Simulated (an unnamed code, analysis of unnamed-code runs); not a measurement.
**Moving an added electron between Cr sites in CaCrF6 (P-1)**

Aim: the energy barrier that a trapped electron meets when it moves from one Cr atom to another one nearby in CaCrF6 (P-1). The model is a cell of 64 host atoms.

Main program and level: unnamed code; plane-wave PAW DFT, PBEsol+U; relaxation of all atoms of a supercell at fixed charge in a uniform background; PAW set soft_1.

## Step 1: The structure

The cell holds 64 atoms: 8 Ca, 8 Cr and 48 F. Cell: a = 10.861 Å, b = 10.863 Å, c = 11.342 Å, α = 61.4°, β = 61.4°, γ = 60.0°. It derives from CaCrF6 (space group P-1). Nearest the centre at fractional (0.250, 0.500, 0.500): F21 at 1.65 Å, F16 at 1.65 Å, F22 at 2.39 Å, F12 at 2.39 Å, Cr26 at 2.72 Å, Cr58 at 2.72 Å, F39 at 2.78 Å, F59 at 2.78 Å.

Hubbard terms: Cr d 4.5 eV. They were chosen, not fitted, to curb self-interaction in the shells named, the trial site's among them. The two sites are Cr58 and Cr26. The cell's shortest repeat is 10.9 Å. The host's moments were started ferromagnetic, high spin; both sites carry the same spin direction.

## Step 2: The cell without the carrier

The neutral cell is relaxed first, from small random displacements, so that bond lengths and moments with the carrier can be set beside those of a relaxed cell without it.

File neutral.relax/input.yaml:

```yaml
crystal:
  lattice:
    - [10.86144873, 0.00289863, 0.00702724]
    - [5.4276083, 9.41024818, 0.01129686]
    - [5.42423019, 3.1281489, 9.45667513]
  atoms:
    - { symbol: Ca, position: [0.25, 0.25, 0.25] }
    - { symbol: Cr, position: [0.0, 0.0, 0.0], spin: 2.0 }
    - { symbol: F, position: [0.439584, 0.109467, 0.112732] }
    - { symbol: F, position: [0.109437, 0.338253, 0.112767] }
    - { symbol: F, position: [0.161805, 0.06041, 0.387228] }
    - { symbol: F, position: [0.390563, 0.161747, 0.387233] }
    - { symbol: F, position: [0.060416, 0.390533, 0.387268] }
    - { symbol: F, position: [0.338195, 0.43959, 0.112772] }
    - { symbol: Ca, position: [0.25, 0.25, 0.75] }
    - { symbol: Cr, position: [0.0, 0.0, 0.5], spin: 2.0 }
    - { symbol: F, position: [0.439584, 0.109467, 0.612732] }
    - { symbol: F, position: [0.109437, 0.338253, 0.612767] }
    - { symbol: F, position: [0.161805, 0.06041, 0.887228] }
    - { symbol: F, position: [0.390563, 0.161747, 0.887233] }
    - { symbol: F, position: [0.060416, 0.390533, 0.887268] }
    - { symbol: F, position: [0.338195, 0.43959, 0.612772] }
    - { symbol: Ca, position: [0.25, 0.75, 0.25] }
    - { symbol: Cr, position: [0.0, 0.5, 0.0], spin: 2.0 }
    - { symbol: F, position: [0.439584, 0.609467, 0.112732] }
    - { symbol: F, position: [0.109437, 0.838253, 0.112767] }
    - { symbol: F, position: [0.161805, 0.56041, 0.387228] }
    - { symbol: F, position: [0.390563, 0.661747, 0.387233] }
    - { symbol: F, position: [0.060416, 0.890533, 0.387268] }
    - { symbol: F, position: [0.338195, 0.93959, 0.112772] }
    - { symbol: Ca, position: [0.25, 0.75, 0.75] }
    - { symbol: Cr, position: [0.0, 0.5, 0.5], spin: 2.0 }
    - { symbol: F, position: [0.439584, 0.609467, 0.612732] }
    - { symbol: F, position: [0.109437, 0.838253, 0.612767] }
    - { symbol: F, position: [0.161805, 0.56041, 0.887228] }
    - { symbol: F, position: [0.390563, 0.661747, 0.887233] }
    - { symbol: F, position: [0.060416, 0.890533, 0.887268] }
    - { symbol: F, position: [0.338195, 0.93959, 0.612772] }
    - { symbol: Ca, position: [0.75, 0.25, 0.25] }
    - { symbol: Cr, position: [0.5, 0.0, 0.0], spin: 2.0 }
    - { symbol: F, position: [0.939584, 0.109467, 0.112732] }
    - { symbol: F, position: [0.609437, 0.338253, 0.112767] }
    - { symbol: F, position: [0.661805, 0.06041, 0.387228] }
    - { symbol: F, position: [0.890563, 0.161747, 0.387233] }
    - { symbol: F, position: [0.560416, 0.390533, 0.387268] }
    - { symbol: F, position: [0.838195, 0.43959, 0.112772] }
    - { symbol: Ca, position: [0.75, 0.25, 0.75] }
    - { symbol: Cr, position: [0.5, 0.0, 0.5], spin: 2.0 }
    - { symbol: F, position: [0.939584, 0.109467, 0.612732] }
    - { symbol: F, position: [0.609437, 0.338253, 0.612767] }
    - { symbol: F, position: [0.661805, 0.06041, 0.887228] }
    - { symbol: F, position: [0.890563, 0.161747, 0.887233] }
    - { symbol: F, position: [0.560416, 0.390533, 0.887268] }
    - { symbol: F, position: [0.838195, 0.43959, 0.612772] }
    - { symbol: Ca, position: [0.75, 0.75, 0.25] }
    - { symbol: Cr, position: [0.5, 0.5, 0.0], spin: 2.0 }
    - { symbol: F, position: [0.939584, 0.609467, 0.112732] }
    - { symbol: F, position: [0.609437, 0.838253, 0.112767] }
    - { symbol: F, position: [0.661805, 0.56041, 0.387228] }
    - { symbol: F, position: [0.890563, 0.661747, 0.387233] }
    - { symbol: F, position: [0.560416, 0.890533, 0.387268] }
    - { symbol: F, position: [0.838195, 0.93959, 0.112772] }
    - { symbol: Ca, position: [0.75, 0.75, 0.75] }
    - { symbol: Cr, position: [0.5, 0.5, 0.5], spin: 2.0 }
    - { symbol: F, position: [0.939584, 0.609467, 0.612732] }
    - { symbol: F, position: [0.609437, 0.838253, 0.612767] }
    - { symbol: F, position: [0.661805, 0.56041, 0.887228] }
    - { symbol: F, position: [0.890563, 0.661747, 0.887233] }
    - { symbol: F, position: [0.560416, 0.890533, 0.887268] }
    - { symbol: F, position: [0.838195, 0.93959, 0.612772] }
basis:
  ecutwfc: 420
  xc_grid: 2
hamiltonian:
  xc: pbesol
  hubbard:
    sites: [{ species: Cr, l: d, u_eff: 4.5 }]
    projectors: ortho-atomic
  pseudopotentials: { kind: paw, paw: { folder: soft_1 }, xc_functional: pbe }
kpoints:
  mp_grid: { grid: [1, 1, 1] }
magnetization:
  spin_polarized: true
  initial_magnetization: 16
  spin_locking: { lock_magnetization: hard }
scf:
  occupations: { method: fermi_dirac, width: 0.01 }
  max_iter: 120
  lower_state_search: "off"
output:
  forces: true
relax:
  f_tol: 0.02
  max_steps: 70
  random_displacement: { amplitude: 0.04, seed: 1979 }
checkpoint:
  write: "../neutral.relax.run"
  compress: false
  write_wavefunctions: true
  write_every: 100000
```

Run with:

```console
> dft run input.yaml --threads 4 --pin off --max-ram 17899MiB --backend cpu --events-out ev --progress --plain --runs-dir out
```

Numbers of over 12 decimals in the logs are rounded to 6 here.

Output:

```text
[... repeated set-up lines and file paths are left out, and long positions are rounded to six places ...]
Engine: dft, aarch64-unknown-linux-gnu
Pseudopotentials: kind: paw
Pseudopotential: Ca, paw, valence charge 10, recommended cutoff 420 eV (normal), soft_1/Ca.paw
Pseudopotential: Cr, paw, valence charge 14, recommended cutoff 420 eV (normal), soft_1/Cr.paw
Pseudopotential: F, paw, valence charge 7, recommended cutoff 420 eV (normal), soft_1/F.paw
Functional definition: PBEsol
  exchange = pbesol_x
  correlation = pbesol_c
Crystal: 64 atoms, lattice volume = 965.785 Å³
Basis set: ecut = 420 eV, 18849 PW (Γ), exchange–correlation on 150×150×160 points (8 copies of the dense FFT grid, shifted against one another)
Bands: 336, of which v1, the nominal top of the filled ones, is band 264 counted from 1 (263 counted from 0)
Symmetry: 1 space group operations
k-points: 1
Non-local potential: Ca, projectors of the file, l = 0: 3, l = 1: 2, l = 2: 2
Non-local potential: Cr, projectors of the file, l = 0: 3, l = 1: 2, l = 2: 3, l = 3: 1
Non-local potential: F, projectors of the file, l = 0: 2, l = 1: 2, l = 2: 1
PAW form: soft (Blöchl's): semilocal exchange-correlation on the pseudo side does not see the compensation charge
PAW frozen core: Ca, regenerated for the run's functional, and the local potential with it (the file was generated under x = pbe(κ = 0.804, μ = 0.219515), c = pbe(β = 0.066725))
PAW frozen core: Cr, regenerated for the run's functional, and the local potential with it (the file was generated under x = pbe(κ = 0.804, μ = 0.219515), c = pbe(β = 0.066725))
[...]
atom  22  F      0.00076049    -0.00074389     0.00055443
  [... 3 atoms left out ...]
  atom  26  Cr     0.00077609    -0.00184234     0.00149612
  [... 12 atoms left out ...]
  atom  39  F      0.00007604     0.00001680    -0.00137002
  [... 18 atoms left out ...]
  atom  58  Cr     0.00298948    -0.00124157     0.00133099
  atom  59  F      0.00028262    -0.00044174    -0.00064928
  [... 5 atoms left out ...]
  max |Σ_I F_I| component: 1.92e-5 eV/Å
--- Band table (eV) ---
  k-point 0 ↑: bands = ["-71.9050", "-71.9030", "-71.8987", "-71.8965", [... 328 left out ...] "11.0165", "11.0206", "11.0232", "11.3477"]
  k-point 0 ↓: bands = ["-69.7156", "-69.7133", "-69.7067", "-69.7049", [... 328 left out ...] "11.0351", "11.0375", "11.0399", "11.3578"]
Occupation matrices written to <dir>
--- Relaxed structure (6 steps of the walk, 6 accepted, 0 SCFs on fresh bases) ---
  F+E_penalty+E_count = -79596.26589904 eV   max|allowed force component| = 9.341e-3 eV/Å
  atoms:
    - { symbol: Ca, position: [0.249664, 0.249790, 0.250919] }
    - { symbol: Cr, position: [-1.29251352689627e-5, -0.000465, 0.000582] }
[...]
- { symbol: Ca, position: [0.249002, 0.250019, 0.751069] }
[...]
- { symbol: F, position: [0.108954, 0.337240, 0.613579] }
[...]
- { symbol: F, position: [0.338151, 0.438533, 0.613025] }
    - { symbol: Ca, position: [0.249631, 0.749313, 0.251043] }
[...]
- { symbol: F, position: [0.162664, 0.558928, 0.387479] }
    - { symbol: F, position: [0.390507, 0.661435, 0.387971] }
    [... 3 atoms left out ...]
    - { symbol: Cr, position: [1.1723388109424748e-5, 0.499542, 0.500578] }
    [... 12 atoms left out ...]
    - { symbol: F, position: [0.560972, 0.390441, 0.387338] }
    [... 18 atoms left out ...]
    - { symbol: Cr, position: [0.499952, 0.499511, 0.500631] }
    - { symbol: F, position: [0.940848, 0.608671, 0.613236] }
    [... 5 atoms left out ...]
[key lines of the parts left out:]
SCF converged after 12 iterations
Magnetization: 16.0000 μB (272.0000 up, 256.0000 down)
Free energy (F): -79596.265899 eV
Fermi energy:    1.633285 (↑ 1.633285, ↓ 2.041049) eV
```

Elapsed: 3.7 min, on 4 threads of Arm Neoverse V2, shared host; peak memory 2.1 GiB; 14 min of CPU time.

The largest displacement from an ideal site is 0.040 Å.

[end of part 1 of 3]

[Logs are printed without paths, hosts, clocks, repeated set-up lines and the standing remarks that a program may print on its own settings, such as how far it seeks lower states.]

[Hosts, paths, dates, database ids (printed as entryN), source tags and the programs' standing remarks are cut or masked in the printed files.]
